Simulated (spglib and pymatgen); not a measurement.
KPH2O4: monoclinic, a = 7.5435 Å, b = 7.3677 Å, c = 10.3092 Å, α = 90.00°, β = 133.04°, γ = 90.00°.

Q: Compute d for (3 3 -1) and (102) and their interplanar angle.

A: d(3 3 -1) = 1.620 Å, d(102) = 2.432 Å, angle between normals 55.0°; both lie in the zone [6 -7 -3].

Q: Compute d for (1 1 -2) and (311) and their interplanar angle.

A: d(1 1 -2) = 4.224 Å, d(311) = 1.524 Å, angle between normals 90.1°; both lie in the zone [3 -7 -2].

Q: Compute d for (130) and (320) and their interplanar angle.

A: d(130) = 2.243 Å, d(320) = 1.645 Å, angle between normals 39.5°; both lie in the zone [0 0 -1].

Structure: Materials Project mp-699437, relaxed with DFT. Worked out with spglib and pymatgen to 0.01 Å.
